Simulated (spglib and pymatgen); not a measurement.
**PrMgSi₂ in I4₁/amd**

Space group I4₁/amd, origin choice 1 (No. 141); a = b = 4.2851 Å, c = 36.7316 Å, α = β = γ = 90.00°

```tsv
atom	site	symmetry	x	y	z
Pr	8e	2mm.	0.0000	0.0000	0.4225
Mg	8e	2mm.	0.0000	0.0000	0.2500
Si	8e	2mm.	0.0000	0.0000	0.0478
Si	8e	2mm.	0.0000	0.0000	0.1107
```

All Pr atoms are moved by 0.15 Å along [110], the rest is kept.

Q: Which space group has the crystal after this change?

A: Orthorhombic, point group mm2 (order 4, from 16), Pearson symbol oF64. Sites in one of the equivalent settings:

Space group Fdd2 (No. 43); a = 6.0601 Å, b = 36.7316 Å, c = 6.0601 Å, α = 90.00°, β = 90.00°, γ = 90.00°

| atom | site | symmetry | x | y | z |
|---|---|---|---|---|---|
| Pr | 16b | 1 | 0.0000 | 0.4225 | 0.0248 |
| Mg | 16b | 1 | 0.0000 | 0.2500 | 0.0000 |
| Si | 16b | 1 | 0.0000 | 0.0478 | 0.0000 |
| Si | 16b | 1 | 0.0000 | 0.1107 | 0.0000 |

Structure: Materials Project mp-569384, relaxed with DFT. Analysis: spglib and pymatgen, 0.01 Å.
